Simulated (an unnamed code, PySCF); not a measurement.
Interaction energy of F2 ··· Br- (SMILES FF and [Br-]) (charge -1), singlet. Monomers: optimised at B3LYP-D3(BJ) (def2-TZVP), held rigid. Orientation: lowest of the rigid-body minima from ten starts at GFN2-xTB. R is the distance of the centres of mass, along which the second monomer moves.

Methods: RKS-B3LYP/6-31G* = restricted B3LYP/6-31G*, spherical d, no counterpoise correction run with PySCF; MP2/aug-cc-pVTZ = MP2 on RHF/aug-cc-pVTZ, cores with 3d frozen, counterpoise-corrected in the unnamed code; CCSD(T)/aug-cc-pVTZ = unnamed code with CCSD(T) on RHF/aug-cc-pVTZ, cores with 3d frozen, counterpoise-corrected.

Interaction energies in kJ/mol:

```tsv
R / Å	RKS-B3LYP/6-31G*	MP2/aug-cc-pVTZ
5.02	-5.13	-1.58
5.14	-5.13	-1.44
5.30	-5.20	-1.27
5.55	-5.46	-1.04
5.67	-5.62	-0.95
6.01	-6.18	-0.73
6.27	-6.65	-0.61
6.51	-0.23	-0.51
6.98	-0.17	-0.38
7.67	-0.12	-0.25
8.67	-0.08	-0.14
10.09	3117.25	-0.08
```

Task: Estimate the CCSD(T)/aug-cc-pVTZ values at these points.

Result: 5.02: -1.63; 5.14: -1.48; 5.30: -1.30; 5.55: -1.07; 5.67: -0.97; 6.01: -0.75; 6.27: -0.62; 6.51: -0.52; 6.98: -0.38; 7.67: -0.25; 8.67: -0.15; 10.09: -0.08 (kJ/mol).
